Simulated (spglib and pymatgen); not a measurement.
Space group Amm2 (No. 38); a = 5.1818 Å, b = 9.1932 Å, c = 11.4681 Å, α = β = γ = 90.00°

```tsv
atom	site	symmetry	x	y	z
K	2b	mm2	0.5000	0.5000	0.8297
Cs	2a	mm2	0.0000	0.0000	0.6705
Fe	8f	1	0.2495	0.3616	0.4990
S	4d	m..	0.0000	0.2274	0.3968
S	4e	m..	0.5000	0.2637	0.1061
S	2a	mm2	0.0000	0.0000	0.1054
S	2b	mm2	0.5000	0.5000	0.3928
```

Expand the sites to the full conventional cell.

24 atoms, in fractional coordinates:

```json
[
 {"atom": "K", "x": "0.5000", "y": "0.0000", "z": "0.3297"},
 {"atom": "K", "x": "0.5000", "y": "0.5000", "z": "0.8297"},
 {"atom": "Cs", "x": "0.0000", "y": "0.0000", "z": "0.6705"},
 {"atom": "Cs", "x": "0.0000", "y": "0.5000", "z": "0.1705"},
 {"atom": "Fe", "x": "0.2495", "y": "0.1384", "z": "0.9990"},
 {"atom": "Fe", "x": "0.2495", "y": "0.3616", "z": "0.4990"},
 {"atom": "Fe", "x": "0.2495", "y": "0.6384", "z": "0.4990"},
 {"atom": "Fe", "x": "0.2495", "y": "0.8616", "z": "0.9990"},
 {"atom": "Fe", "x": "0.7505", "y": "0.1384", "z": "0.9990"},
 {"atom": "Fe", "x": "0.7505", "y": "0.3616", "z": "0.4990"},
 {"atom": "Fe", "x": "0.7505", "y": "0.6384", "z": "0.4990"},
 {"atom": "Fe", "x": "0.7505", "y": "0.8616", "z": "0.9990"},
 {"atom": "S", "x": "0.0000", "y": "0.2274", "z": "0.3968"},
 {"atom": "S", "x": "0.0000", "y": "0.2726", "z": "0.8968"},
 {"atom": "S", "x": "0.0000", "y": "0.7274", "z": "0.8968"},
 {"atom": "S", "x": "0.0000", "y": "0.7726", "z": "0.3968"},
 {"atom": "S", "x": "0.5000", "y": "0.2363", "z": "0.6061"},
 {"atom": "S", "x": "0.5000", "y": "0.2637", "z": "0.1061"},
 {"atom": "S", "x": "0.5000", "y": "0.7363", "z": "0.1061"},
 {"atom": "S", "x": "0.5000", "y": "0.7637", "z": "0.6061"},
 {"atom": "S", "x": "0.0000", "y": "0.0000", "z": "0.1054"},
 {"atom": "S", "x": "0.0000", "y": "0.5000", "z": "0.6054"},
 {"atom": "S", "x": "0.5000", "y": "0.0000", "z": "0.8928"},
 {"atom": "S", "x": "0.5000", "y": "0.5000", "z": "0.3928"}
]
```

Coordinates from mp-1225963 of the Materials Project (computed, not measured). Analysis: spglib and pymatgen, 0.01 Å.
